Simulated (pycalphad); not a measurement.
Source of the numbers: pycalphad with the COST 507 light-alloy database (1999); pressure 1 atm. The data set is of 1999 and partly superseded. Not assessed as a whole: an extrapolation from subsystems, which can miss ternary compounds. Phase fractions are per mole of atoms.

### Question
Give the equilibrium state of Mg-2.869Cu-29.54Cr (wt.%) at 277 °C.

### Answer
HCP_A3, fraction 0.793, with 0.01 Cu, 0.01 Cr wt.%; BCC_A2, fraction 0.167, with <0.01 Cu, >99.99 Cr wt.%; CUMG2, fraction 0.040, with 56.7 Cu, no Cr wt.%.

### Question
Give the equilibrium state of Mg-2.869Cu-29.54Cr (wt.%) at 602 °C.

### Answer
HCP_A3, fraction 0.593, with 0.06 Cu, 0.01 Cr wt.%; LIQUID, fraction 0.240, with 13.2 Cu, <0.01 Cr wt.%; BCC_A2, fraction 0.167, with <0.01 Cu, >99.99 Cr wt.%.

Database names, with the compositions (at.%) that they take in these runs: CUMG2: Mg 67 Cu 33. BCC_A2 is bcc; HCP_A3 is hcp. An entry "none" or "no" means that the model of the phase leaves that element out.
